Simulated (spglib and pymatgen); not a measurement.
Space group P6₃/mmc (No. 194); a = 7.0746 Å, b = 7.0746 Å, c = 5.4655 Å, α = 90.00°, β = 90.00°, γ = 120.00°

```csv
atom,site,symmetry,x,y,z
Ho,6h,mm2,0.1691,0.3383,0.2500
Sc,2d,-6m2,0.6667,0.3333,0.2500
```

Decompose the zone-centre vibrations into irreducible representations and say which are IR or Raman active.

Point group 6/mmm, 8 atoms in the primitive cell, 24 modes. Γ = A1g + A2g + 2B1g + E1g + 3E2g + 2A2u + B1u + B2u + 3E1u + E2u. Acoustic: A2u + E1u. IR active: A2u + 2E1u. Raman active: A1g + E1g + 3E2g. Silent: A2g + 2B1g + B1u + B2u + E2u. (Labels as in phonopy's character tables, standard setting.)

Coordinates from mp-1184707 of the Materials Project (computed, not measured). By spglib and pymatgen, symprec 0.01 Å.
